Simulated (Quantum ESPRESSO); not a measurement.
```
CELL_PARAMETERS angstrom
      2.60557     1.50432     4.14244
     -2.60557     1.50432     4.14244
      0.00000    -3.00865     4.14244
ATOMIC_POSITIONS crystal
  Li 0.00000 0.00000 0.00000
  Li 0.50000 0.50000 0.50000
  Ca 0.25000 0.25000 0.25000
  Ca 0.75000 0.75000 0.75000
  H  0.69843 0.80157 0.25000
  H  0.30157 0.19843 0.75000
  H  0.25000 0.69843 0.80157
  H  0.75000 0.30157 0.19843
  H  0.80157 0.25000 0.69843
  H  0.19843 0.75000 0.30157
```
Geometry: a computed entry of the Materials Project; it was not checked against measured cells. It is LiCaH3 in R-3c; whether this form has been observed was not checked. Stability against distortions was not tested.

A lattice sum over point charges, one formal value an element (Li +1, Ca +2, H -1), with no Sternheimer factor, costs far less than a self-consistent run. Taken along the main axis of each site's self-consistent tensor, it gives:

| site | V along that axis, point charges (a.u.) |
|---|---|
| Ca (atoms 3, 4) | 0.004 |
| H (atoms 5, 6, 7, 8, 9, 10) | 0.009 |

**Question.** How do the values of the PAW reconstruction of the field gradient on a scalar-relativistic PBE ground state (a modified build of Quantum ESPRESSO, JTH datasets) compare?

**Answer.** 
```tsv
site	Vzz, PAW (a.u.)	PAW over point charges
Ca	0.067	16
H	0.021	2.4
```
  Cores are frozen. Against all-electron runs on small test molecules, this scheme's |Vzz| missed by −3 to +1 % on H. Ca had no test against all-electron runs.
